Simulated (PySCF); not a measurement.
Gas-phase reaction: 2 B3O3H3 + 3 COOH + 3 C3H7 (i-propyl) = 2 (HBO2)3 + 3 C4H8 (trans-2-butene)

Method: PySCF energies plus ideal-gas RRHO corrections (1 bar). 'Table' is the NASA 1993 thermochemical table (part measured, part estimated). After a fit of one offset per element over all species, the range-separated, M06-2X, PBE0/def2-QZVP and CCSD(T)/def2-TZVPP enthalpies, where run, lie to one side of the table for B3O3H3 (+31 kJ/mol), COOH (+33 kJ/mol): a fault of the table's entry, another state or a shared error of the levels is possible; this was not checked at source. † marks an energy on the PBE0/def2-TZVP geometry and frequencies; other levels use their own. CCSD(T) freezes the core. 6-31G* has spherical d functions here. Open shells (unrestricted): COOH (multiplicity 2), C3H7 (i-propyl) (multiplicity 2); the rest are closed-shell singlets. B3LYP is the form with VWN-RPA correlation. CCSD(T) isn't extrapolated to the basis-set limit. The table's entry may be an old estimate for B3O3H3, COOH, C3H7 (i-propyl), (HBO2)3, C4H8 (trans-2-butene) (not checked at source).

```tsv
level	ΔH°(298 K), kJ
table	-1782.5
B3LYP/6-31G*	-1729.8
CCSD(T)/def2-SVP†	(withheld)
HF/def2-TZVP†	-1588.6
PBE0/def2-SVP†	(withheld)
ωB97M-V/def2-TZVP†	(withheld)
```

Q: Complete the blanks.

A: 
- CCSD(T)/def2-SVP†, ΔH°(298 K), kJ: -1872.5
- PBE0/def2-SVP†, ΔH°(298 K), kJ: -1856.2
- ωB97M-V/def2-TZVP†, ΔH°(298 K), kJ: -1900.7
